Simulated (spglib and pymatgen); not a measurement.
```
HgS
1.0
    4.19636     0.00000     0.00000
   -2.09818     3.63415     0.00000
    0.00000     0.00000     6.87025
Hg S
2 2
Direct
  0.66667   0.33333   0.50012
  0.33333   0.66667   0.00012
  0.66667   0.33333   0.87488
  0.33333   0.66667   0.37488
```

Question: Compute the reciprocal basis b1, b2, b3 (a_i·b_j = 2π δ_ij).

Answer: rows in 1/Å:
```
1.4973  0.8645  0.0000
0.0000  1.7289  0.0000
0.0000  0.0000  0.9145
```

Zone volume 2.368 Å⁻³.

Question: Reduce the Γ-centred 12×12×6 Monkhorst–Pack mesh by symmetry and time reversal: how many points are left?

Answer: 76 of 864.

Question: Give a standard band path and its points in this reciprocal basis.

Answer: Several could match; the one computed here: the path of Hinuma et al. (seekpath, lattice type hP2): Γ–M, M–K, K–Γ, Γ–A, A–L, L–H, H–A, L–M, H–K.

```tsv
point	k1	k2	k3
Γ	0.0000	0.0000	0.0000
M	0.5000	0.0000	0.0000
K	0.3333	0.3333	0.0000
A	0.0000	0.0000	0.5000
L	0.5000	0.0000	0.5000
H	0.3333	0.3333	0.5000
```

Coordinates from mp-973676 of the Materials Project (computed, not measured). Analysis: spglib and pymatgen, 0.01 Å.
